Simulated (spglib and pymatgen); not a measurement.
Tb(FeGe)2: a form to analyse

Tb(FeGe)2: tetragonal, a = 3.9249 Å, b = 3.9249 Å, c = 10.8678 Å, α = 90.00°, β = 90.00°, γ = 90.00°.

Problem. Compute d for (3 -2 0) and (-1 3 -1) and their interplanar angle.

Solution. d(3 -2 0) = 1.089 Å, d(-1 3 -1) = 1.233 Å, angle between normals 141.7°; both lie in the zone [237].

Problem. Give the spacings of the planes (3 2 -1) and (133) and the angle between them.

Solution. d(3 2 -1) = 1.083 Å, d(133) = 1.174 Å, angle between normals 44.7°; both lie in the zone [9 -10 7].

Problem. Compute d for (313) and (323) and their interplanar angle.

Solution. d(313) = 1.174 Å, d(323) = 1.043 Å, angle between normals 14.7°; both lie in the zone [-1 0 1].

Structure: Materials Project mp-20264, relaxed with DFT. (spglib and pymatgen; tolerance 0.01 Å.)
